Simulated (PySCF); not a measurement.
Gas-phase reaction: 2 GeF2 + 2 H + F2 = 2 GeHF3

Computed with PySCF (xtb for GFN2) and rigid-rotor harmonic-oscillator thermochemistry at 1 bar. † marks an energy on the PBE0/def2-TZVP geometry and frequencies; other levels use their own. MP2 freezes the core. Open shells (unrestricted): H (multiplicity 2); the rest are closed-shell singlets. GFN2 has no spin-polarisation term. Ge: all electrons, no relativistic terms. GeHF3: computed as isolated molecules; such fragments, hydroxides, amides, oligomers or adducts are transient or little studied in the gas. MP2 isn't extrapolated to the basis-set limit.

```json
[
 {"level": "BLYP/def2-TZVP†", "ΔH°(298 K), kJ": "___"},
 {"level": "GFN2-xTB", "ΔH°(298 K), kJ": "-822"},
 {"level": "MP2/def2-SVP†", "ΔH°(298 K), kJ": "-1199"},
 {"level": "PBE/def2-TZVP†", "ΔH°(298 K), kJ": "-1073"},
 {"level": "r2SCAN/def2-TZVP†", "ΔH°(298 K), kJ": "___"}
]
```

Q: Some entries are withheld; supply them.

A: 
- BLYP/def2-TZVP†, ΔH°(298 K), kJ: -1037
- r2SCAN/def2-TZVP†, ΔH°(298 K), kJ: -1172
